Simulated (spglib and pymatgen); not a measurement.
## ErBRh$_{3}$ in Pm-3m

Space group Pm-3m (No. 221); a = 4.159 Å, b = 4.159 Å, c = 4.159 Å, α = 90.00°, β = 90.00°, γ = 90.00°

```tsv
atom	site	symmetry	x	y	z
Er	1a	m-3m	0.0000	0.0000	0.0000
B	1b	m-3m	0.5000	0.5000	0.5000
Rh	3c	4/mm.m	0.0000	0.5000	0.5000
```

### Question
Generate every atomic position in the conventional cell.

### Answer
5 atoms, in fractional coordinates:

```csv
atom,x,y,z
Er,0.0000,0.0000,0.0000
B,0.5000,0.5000,0.5000
Rh,0.0000,0.5000,0.5000
Rh,0.5000,0.0000,0.5000
Rh,0.5000,0.5000,0.0000
```

Structure: Materials Project mp-3769, relaxed with DFT. Worked out with spglib and pymatgen to 0.01 Å.
